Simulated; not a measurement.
LiH (rock salt), cell Li32H32, at 300 K and a fixed volume of 8.49 Å³/atom (total pressure 2.0 GPa in the classical run, on this k-sampling). All values below come from PBE (plane waves, PAW). k-points: Γ only. The nuclei were sampled twice by Langevin dynamics: as classical particles (1.8 ps), and as quantum particles by path-integral MD with a ring of 7 beads (2.2 ps). The classical run's thermal shifts were scaled from its mean of 298 K to the target. k_BT = 25.9 meV.

**Question.** Are classical nuclei good enough here for the energy, the pressure and the atoms' spread?

**Answer.** The quantum kinetic energy is 1.64 times 3k_BT/2; the total energy differs by +48 ± 1 meV/atom and the pressure by +0.74 ± 0.03 GPa. U_iso of H goes from 0.014 Å² to 0.024 Å²; U_iso of Li goes from 0.014 Å² to 0.015 Å². Classical nuclei miss much here.
